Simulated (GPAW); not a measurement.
# Screening of a field by Nb2NO2 MXene monolayer, part 2 of 2

Aim: the dipole that a field along the normal induces in Nb2NO2 MXene monolayer.

GPAW 26.7.0; GPAW, PAW setups; layer in a repeated cell with vacuum, relaxation of atoms and in-plane cell (the session's first sound run).

So far. Step 5 (In a field): The dipole is now -0.0256 e Å, against -4.7e-5 in the run without a field.

**8. In a field**

Level of this step: GPAW, PAW setups; slab in vacuum (GPAW).

run.py reads:

```python
import json
import numpy as np
from ase import Atoms
from gpaw import GPAW, PW
from gpaw.external import ConstantElectricField

slab = Atoms(
    ['O', 'Nb', 'N', 'Nb', 'O'],
    positions=[
        [-0.00000, 1.78490, 7.00000],
        [1.54577, 0.89244, 8.08384],
        [-0.00000, 0.00000, 9.29350],
        [-0.00000, 1.78490, 10.50316],
        [1.54577, 0.89244, 11.58699]],
    cell=[[3.09153, 0.0, 0.0], [-1.54577, 2.67734, 0.0], [0.0, 0.0, 18.587]],
    pbc=[True, True, False])

slab.calc = GPAW(mode=PW(500), xc='PBE', kpts={'size': (12, 12, 1), 'gamma': True},
                 occupations={'name': 'fermi-dirac', 'width': 0.05}, nbands='160%',
                 convergence={'density': 1e-05}, maxiter=200,
                 poissonsolver={'dipolelayer': 'xy'},
                 external=ConstantElectricField(0.1, [0, 0, 1]),
                 symmetry={'tolerance': 1e-3}, txt='slab.txt')
result = {}
energy = slab.get_potential_energy()
fermi = slab.calc.get_fermi_level()
v = slab.calc.get_electrostatic_potential().mean((0, 1)) - fermi
n = slab.calc.get_pseudo_density().mean((0, 1))
L = slab.cell[2, 2]
z = np.arange(len(v)) * L / len(v)
low, high = slab.positions[:, 2].min(), slab.positions[:, 2].max()
below, above = np.interp([low - 4.8, high + 4.8], z, v)
slopes = [np.interp(x, z, np.gradient(v, z)) for x in (low - 4.8, high + 4.8)]
eps = np.array([[slab.calc.get_eigenvalues(k, s) for k in range(len(slab.calc.get_ibz_k_points()))]
                for s in range(slab.calc.get_number_of_spins())]) - fermi
top, bottom = eps[eps < 0].max(), eps[eps > 0].min()
dipole = slab.get_dipole_moment()[2]
print(f'energy {energy:.4f} eV, Fermi level {fermi:.4f} eV, dipole {dipole:.5f} e A')
print(f'potential 4.8 A off the faces, from the Fermi level: lower {below:.4f} eV, upper {above:.4f} eV')
print(f'slope of the potential there: lower {slopes[0]:.5f}, upper {slopes[1]:.5f} eV/A')
print(f'nearest levels on the mesh: {top:.4f} and {bottom:.4f} eV')
print('magnetic moment', round(slab.get_magnetic_moment(), 3))
result.update(energy=energy, fermi=fermi, dipole=dipole, below=below, above=above, slopes=slopes, edges=[top, bottom],
              z=z.tolist(), v=v.tolist(), n=n.tolist(), positions=slab.positions.tolist(),
              forces=slab.get_forces(apply_constraint=False).tolist(), moments=slab.get_magnetic_moments().tolist())
json.dump(result, open('result.json', 'w'))
```

Command:

```bash
$ OMP_NUM_THREADS=1 OPENBLAS_NUM_THREADS=1 python run.py
```

The program printed:

```text
energy -47.4034 eV, Fermi level 0.4163 eV, dipole 0.02562 e A
potential 4.8 A off the faces, from the Fermi level: lower 5.9226 eV, upper 5.3625 eV
slope of the potential there: lower 0.00023, upper -0.00024 eV/A
nearest levels on the mesh: -0.0099 and 0.0155 eV
magnetic moment 0.0
```

Wall time 3 min (1 thread of Arm Neoverse V1, shared host); peak memory 0.46 GiB.

The electrostatic potential energy of an electron (without an applied field's), less the Fermi level, planar mean by z:

z (Å), electrostatic potential energy of an electron (without an applied field's), less the Fermi level, planar mean (eV) and a bar from the least value:
```
      0.0        5.6 ##############################
      0.5        5.9 ##############################
      1.0        5.9 ##############################
      1.5        5.9 ##############################
      2.0        5.9 ##############################
      2.5        5.9 ##############################
      3.0        5.9 ##############################
      3.5        5.9 ##############################
      4.0        5.9 ##############################
      4.5        5.9 ##############################
      5.0        5.9 ##############################
      5.5        5.8 ##############################
      6.0        5.2 #############################
      6.5        1.5 ##########################
      7.0      -11.6 #############
      7.5      -12.6 ############
      8.0      -24.7 #
      8.5      -16.9 ########
      9.0      -10.8 ##############
      9.5      -12.3 #############
     10.0      -14.6 ##########
     10.5      -25.4 
     11.0      -14.9 ##########
     11.5      -12.5 ############
     12.0       -0.6 ########################
     12.5        4.4 #############################
     13.0        5.2 #############################
     13.5        5.3 #############################
     14.0        5.4 #############################
     14.5        5.4 #############################
     15.0        5.4 #############################
     15.5        5.4 #############################
     16.0        5.4 #############################
     16.5        5.4 #############################
     17.0        5.4 #############################
     17.5        5.4 #############################
     18.0        5.4 #############################
```

The dipole is now 0.0256 e Å, against -4.7e-5 in the run without a field.

**9. In a field**

run.py: that of step 8 with these lines changed.

```diff
@@ -21,3 +21,3 @@
                  poissonsolver={'dipolelayer': 'xy'},
-                 external=ConstantElectricField(0.1, [0, 0, 1]),
+                 external=ConstantElectricField(0.2, [0, 0, 1]),
                  symmetry={'tolerance': 1e-3}, txt='slab.txt')
```

The program printed:

```text
energy -47.4072 eV, Fermi level 0.4157 eV, dipole 0.05122 e A
potential 4.8 A off the faces, from the Fermi level: lower 6.2033 eV, upper 5.0837 eV
slope of the potential there: lower 0.00023, upper -0.00024 eV/A
nearest levels on the mesh: -0.0099 and 0.0155 eV
magnetic moment 0.0
```

It took 3.1 min on 1 thread; peak memory 0.46 GiB.

The dipole is now 0.0512 e Å, against -4.7e-5 in the run without a field.

**10. Field on**

run.py: that of step 9 with these lines changed.

```diff
@@ -21,3 +21,3 @@
                  poissonsolver={'dipolelayer': 'xy'},
-                 external=ConstantElectricField(0.2, [0, 0, 1]),
+                 external=ConstantElectricField(0.3, [0, 0, 1]),
                  symmetry={'tolerance': 1e-3}, txt='slab.txt')
```

The program printed:

```text
energy -47.4136 eV, Fermi level 0.4146 eV, dipole 0.07683 e A
potential 4.8 A off the faces, from the Fermi level: lower 6.4851 eV, upper 4.8053 eV
slope of the potential there: lower 0.00022, upper -0.00024 eV/A
nearest levels on the mesh: -0.0100 and 0.0155 eV
magnetic moment 0.0
```

It took 3.2 min on 1 thread; peak memory 0.46 GiB.

The dipole is now 0.0768 e Å, against -4.7e-5 in the run without a field.

**11. The series**

The members are put on one axis.

This step: induced dipole against applied field (GPAW 26.7.0).

The dipole along the normal by field:

| field (V/Å) | dipole along the normal (e·Å) |
| --- | --- |
| -0.200 | -0.0512 |
| -0.100 | -0.0256 |
| -0.050 | -0.0128 |
| 0.000 | -4.7e-5 |
| 0.050 | 0.0128 |
| 0.100 | 0.0256 |
| 0.200 | 0.0512 |
| 0.300 | 0.0768 |

**12. What came out**

```
work function, both faces                      : 5.64 eV
dipole along the normal                        : -4.7e-5 e Å, near the numerical noise
induced dipole per field                       : 0.256 e Å per V/Å
out-of-plane polarisability per area, α/(ε0 A) : 5.60 Å
```

What this shows: The field induces 0.256 e Å per V/Å, a polarisable thickness α/(ε0 A) of 5.60 Å beside 4.59 Å between the outermost nuclei. A perfect conductor would give the distance between its two image planes; a dielectric of thickness t gives t(1 - 1/ε). The induced dipole is linear in the field over this range. The cell holds an odd number of electrons, so without spin polarisation it must come out metallic and without a moment, whatever its true state. The layer's cell and atoms come from the relaxation; spin-orbit coupling and temperature are left out.

[Logs are printed without paths, hosts, clocks, repeated set-up lines and the standing remarks that a program may print on its own settings, such as how far it seeks lower states.]

[Hosts, paths, dates, database ids (printed as entryN), source tags and the programs' standing remarks are cut or masked in the printed files.]
